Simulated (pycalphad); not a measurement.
Computed with pycalphad from the COST 507 light-alloy database (1999), at 1 atm. The data set is of 1999 and partly superseded. Phase fractions are per mole of atoms. Kinetics are ignored, which matters at the lower temperatures.

Task: Give the equilibrium state of Zn-40Cu (at.%) at 77 °C.

Result: 
```
T = 350.00 K, P = 101325 Pa, N = 1 mol of atoms
G = -25634 J/mol, H = -10307 J/mol, S = 43.79 J/(mol K)  (SER reference)
chemical potentials (J/mol): Zn -26926, Cu -23698
phase             fraction      x(Zn)      x(Cu)
CUZN_GAMMA          0.8709     0.6128     0.3872
BCC_B2              0.1291     0.5134     0.4866
```

Database names, with the compositions (at.%) that they take in these runs: CUZN_GAMMA: Zn 60 Cu 39. BCC_B2 is ordered bcc (B2).
